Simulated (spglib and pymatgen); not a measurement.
## Ba$_{2}$Lu(CuO$_{2}$)$_{3}$ in P4/mmm

Space group P4/mmm (No. 123); a = b = 3.8511 Å, c = 12.1112 Å, α = β = γ = 90.00°

| atom | site | symmetry | x | y | z |
|---|---|---|---|---|---|
| Ba | 2h | 4mm | 0.5000 | 0.5000 | 0.1963 |
| Lu | 1d | 4/mmm | 0.5000 | 0.5000 | 0.5000 |
| Cu | 1a | 4/mmm | 0.0000 | 0.0000 | 0.0000 |
| Cu | 2g | 4mm | 0.0000 | 0.0000 | 0.3694 |
| O | 4i | 2mm. | 0.0000 | 0.5000 | 0.3849 |
| O | 2g | 4mm | 0.0000 | 0.0000 | 0.1499 |

**Question.** What layers does a cut along (001) meet, and what is the surface unit cell?

**Answer.** Surface mesh 3.851 Å × 3.851 Å, angle 90.0°, area 14.83 Å². The stacking repeats (up to a lateral shift) every 12.111 Å. Layers (atoms within 0.1 Å grouped), per mesh:

| layer | height (Å) | atoms | gap to next (Å) |
|---|---|---|---|
| 1 | 0.00 | Ba | 0.56 |
| 2 | 0.56 | O | 1.81 |
| 3 | 2.38 | Cu | 1.81 |
| 4 | 4.19 | O | 0.56 |
| 5 | 4.75 | Ba | 2.10 |
| 6 | 6.85 | Cu | 0.19 |
| 7 | 7.04 | O2 | 1.39 |
| 8 | 8.43 | Lu | 1.39 |
| 9 | 9.83 | O2 | 0.19 |
| 10 | 10.01 | Cu | 2.10 |

The structure is the DFT-relaxed one (GGA, GGA+U or r2SCAN) of Materials Project entry mp-21868. Worked out with spglib and pymatgen to 0.01 Å.
